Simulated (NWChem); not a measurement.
Species: CH₆FNOSi; SMILES CO[Si@H](N)F

```xyz
11

C      0.0510     2.0202     0.5295
O      0.2498     1.1147    -0.5522
Si     0.0525    -0.5125    -0.4595
N     -1.4304    -0.9031     0.3122
F      1.1725    -1.2241     0.4592
H      0.9805     2.1427     1.0980
H     -0.7384     1.6726     1.2058
H     -0.2355     2.9906     0.1128
H      0.2532    -0.9736    -1.8475
H     -1.5183    -1.7557     0.8500
H     -2.3202    -0.6022    -0.0638
```
Atoms are numbered in this order, from 1.

Results from NWChem. Pople sets run with spherical d functions. Coordinates come from a B3LYP/6-31G* (spherical d) optimisation. Total energies compare along this basis series because the functional is fixed.

```csv
level,basis functions,energy (Ha),highest occupied level (eV),orbital gap (eV),dipole (D)
TPSS/STO-3G,35,-554.0717,-2.20,8.29,1.33
TPSS/3-21G,61,-558.1658,-5.78,7.41,2.67
TPSS/6-31G*,86,-561.1725,-6.09,7.26,2.44
TPSS/6-31+G*,106,-561.1927,-6.49,6.04,2.46
TPSS/6-311G**,134,-561.2898,(withheld),(withheld),(withheld)
TPSS/6-311++G**,160,-561.2995,-6.58,5.96,2.45
```

Problem. What belongs in the gaps?

Solution. 
- TPSS/6-311G**, highest occupied level (eV): -6.37
- TPSS/6-311G**, orbital gap (eV): 6.90
- TPSS/6-311G**, dipole (D): 2.51
